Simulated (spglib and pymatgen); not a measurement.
# Pr₅(Sn₅Rh₂)₂ structure problem

Pr$_{5}$(Sn$_{5}$Rh$_{2}$)$_{2}$: tetragonal, a = 14.1651 Å, b = 14.1651 Å, c = 4.6475 Å, α = 90.00°, β = 90.00°, γ = 90.00°.

Problem. Give the spacings of the planes (3 0 -2) and (231) and the angle between them.

Solution. d(3 0 -2) = 2.085 Å, d(231) = 3.000 Å, angle between normals 113.1°; both lie in the zone [6 -7 9].

Problem. Give the spacings of the planes (213) and (122) and the angle between them.

Solution. d(213) = 1.505 Å, d(122) = 2.182 Å, angle between normals 12.2°; both lie in the zone [-4 -1 3].

Problem. Give the spacings of the planes (2 -1 2) and (1 -1 3) and the angle between them.

Solution. d(2 -1 2) = 2.182 Å, d(1 -1 3) = 1.531 Å, angle between normals 12.1°; both lie in the zone [-1 -4 -1].

Coordinates from mp-1200738 of the Materials Project (computed, not measured). Analysis: spglib and pymatgen, 0.01 Å.
